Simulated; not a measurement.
The molecule AlF, closed-shell singlet (the spin of the measured ground state).

D_e counts from the fitted minimum to each atom's lowest state at the same level, without counterpoise. The singlet is restricted.

Cores are frozen in the correlated methods. CBS(a, b) extrapolates the correlation energy as X⁻³ and adds the Hartree–Fock energy of set b.

The values were computed with an electronic-structure code. Each number belongs to the level named beside it.

PBE/def2-TZVPP gives 680.2 kJ/mol for the bond energy D_e.

Predict the shift from PBE, with its sign, for: r2SCAN/def2-TZVPP, PBE0/def2-TZVPP, wB97M-V/def2-TZVPP, B2PLYP/def2-TZVPP, CCSD(T)/CBS(def2-TZVPP, def2-QZVPP).

r2SCAN/def2-TZVPP -15.5; PBE0/def2-TZVPP -27.7; wB97M-V/def2-TZVPP 4.9; B2PLYP/def2-TZVPP -9.3; CCSD(T)/CBS(def2-TZVPP, def2-QZVPP) 2.1 kJ/mol. 2 of 5 lie above PBE; the widest gap is to PBE0/def2-TZVPP.
